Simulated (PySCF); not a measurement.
Gas-phase reaction: 2 C2HF + C4H10 (n-butane) + F2 → 4 CH2CHF

Energies from PySCF, thermal terms from the rigid-rotor harmonic-oscillator model, ideal gas at 1 bar. † marks an energy on the PBE0/def2-TZVP geometry and frequencies. MP2 freezes the core. All species are closed-shell singlets. MP2 isn't extrapolated to the basis-set limit.

M06-2X/def2-TZVP† gives ΔH°(298 K) = -667 kJ.

Question: What do LDA/def2-TZVP†, r2SCAN/def2-TZVP†, MP2/def2-TZVPP† give?

Answer: LDA/def2-TZVP†: -673 kJ; r2SCAN/def2-TZVP†: -677 kJ; MP2/def2-TZVPP†: -642 kJ. For scale, ΔH°(298 K) is -667 kJ at this level, -665 kJ at ωB97M-V/def2-TZVP†, and runs from -732 to -443 kJ over the 18 levels computed.
